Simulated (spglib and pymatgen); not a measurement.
**Ge3Mo5: a form to analyse**

A powder of Ge₃Mo₅ is tetragonal.

Simulated powder pattern, Mo Kα, λ = 0.71073 Å (kinematic, ideal powder, no thermal factors, no anomalous dispersion; the 18 strongest lines at most, above 1 %, up to 2θ = 45°):

| 2θ (°) | I/Imax (%) |
|---|---|
| 16.46 | 22 |
| 16.60 | 13 |
| 17.08 | 44 |
| 17.61 | 9.5 |
| 18.45 | 51 |
| 18.57 | 64 |
| 19.01 | 100 |
| 20.25 | 43 |
| 23.90 | 19 |
| 29.09 | 9.3 |
| 30.09 | 14 |
| 30.29 | 25 |
| 33.28 | 10 |
| 34.55 | 18 |
| 34.62 | 12 |
| 35.66 | 11 |
| 36.90 | 9.7 |
| 38.38 | 14 |

Task: Assign Miller indices and find the cell.

Result: Centring I, a = 9.848 Å, b = 9.848 Å, c = 4.964 Å, α = 90.00°, β = 90.00°, γ = 90.00°. Lines: 16.46° (002), 16.60° (400), 17.08° (321), 17.61° (330), 18.45° (202), 18.57° (420), 19.01° (411), 20.25° (222), 23.90° (521), 29.09° (323), 30.09° (602), 30.29° (413), 33.28° (004), 34.55° (642), 34.62° (820), 35.66° (660), 36.90° (831), 38.38° (424). The structure behind the pattern has space group I4/mcm (No. 140); the lines alone need not fix it.

Coordinates from mp-17094 of the Materials Project (computed, not measured). (spglib and pymatgen; tolerance 0.01 Å.)
